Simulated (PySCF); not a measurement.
Gas-phase reaction: SiF4 + SiH4 → 2 Si + 4 HF

Computed with PySCF and rigid-rotor harmonic-oscillator thermochemistry at 1 bar. The comparison is the NASA 1993 polynomial table, which mixes measured and estimated data. † marks an energy on the PBE0/def2-TZVP geometry and frequencies. Open shells (unrestricted): Si (multiplicity 3); the rest are closed-shell singlets. Spin-orbit splitting is ignored; it lowers the true energy and changes the entropy of Si. B3LYP is the form with VWN-RPA correlation.

B3LYP/def2-TZVP† gives ΔH°(298 K) = 1391.5 kJ.

### Question
What does ωB97X-V/def2-TZVP† give, and where does the table lie?

### Answer
ωB97X-V/def2-TZVP†: 1459.6 kJ. Table: 1390.5 kJ.
